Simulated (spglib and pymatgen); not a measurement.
## Li(NdGe)4 in Pnma

Space group Pnma (No. 62); a = 7.4251 Å, b = 15.2311 Å, c = 7.9958 Å, α = β = γ = 90.00°

```tsv
atom	site	symmetry	x	y	z
Li	4c	.m.	0.1593	0.2500	0.5294
Nd	8d	1	0.0220	0.6006	0.1887
Nd	8d	1	0.3260	0.1283	0.1785
Ge	8d	1	0.1593	0.0361	0.4672
Ge	4c	.m.	0.0160	0.2500	0.0805
Ge	4c	.m.	0.2250	0.7500	0.3674
```

Problem. List all atoms of the conventional cell.

Solution. 36 atoms, in fractional coordinates:

| atom | x | y | z |
|---|---|---|---|
| Li | 0.1593 | 0.2500 | 0.5294 |
| Li | 0.3407 | 0.7500 | 0.0294 |
| Li | 0.6593 | 0.2500 | 0.9706 |
| Li | 0.8407 | 0.7500 | 0.4706 |
| Nd | 0.0220 | 0.6006 | 0.1887 |
| Nd | 0.0220 | 0.8994 | 0.1887 |
| Nd | 0.4780 | 0.1006 | 0.6887 |
| Nd | 0.4780 | 0.3994 | 0.6887 |
| Nd | 0.5220 | 0.6006 | 0.3113 |
| Nd | 0.5220 | 0.8994 | 0.3113 |
| Nd | 0.9780 | 0.1006 | 0.8113 |
| Nd | 0.9780 | 0.3994 | 0.8113 |
| Nd | 0.1740 | 0.6283 | 0.6785 |
| Nd | 0.1740 | 0.8717 | 0.6785 |
| Nd | 0.3260 | 0.1283 | 0.1785 |
| Nd | 0.3260 | 0.3717 | 0.1785 |
| Nd | 0.6740 | 0.6283 | 0.8215 |
| Nd | 0.6740 | 0.8717 | 0.8215 |
| Nd | 0.8260 | 0.1283 | 0.3215 |
| Nd | 0.8260 | 0.3717 | 0.3215 |
| Ge | 0.1593 | 0.0361 | 0.4672 |
| Ge | 0.1593 | 0.4639 | 0.4672 |
| Ge | 0.3407 | 0.5361 | 0.9672 |
| Ge | 0.3407 | 0.9639 | 0.9672 |
| Ge | 0.6593 | 0.0361 | 0.0328 |
| Ge | 0.6593 | 0.4639 | 0.0328 |
| Ge | 0.8407 | 0.5361 | 0.5328 |
| Ge | 0.8407 | 0.9639 | 0.5328 |
| Ge | 0.0160 | 0.2500 | 0.0805 |
| Ge | 0.4840 | 0.7500 | 0.5805 |
| Ge | 0.5160 | 0.2500 | 0.4195 |
| Ge | 0.9840 | 0.7500 | 0.9195 |
| Ge | 0.2250 | 0.7500 | 0.3674 |
| Ge | 0.2750 | 0.2500 | 0.8674 |
| Ge | 0.7250 | 0.7500 | 0.1326 |
| Ge | 0.7750 | 0.2500 | 0.6326 |

The structure is the DFT-relaxed one (GGA, GGA+U or r2SCAN) of Materials Project entry mp-1196908. Worked out with spglib and pymatgen to 0.01 Å.
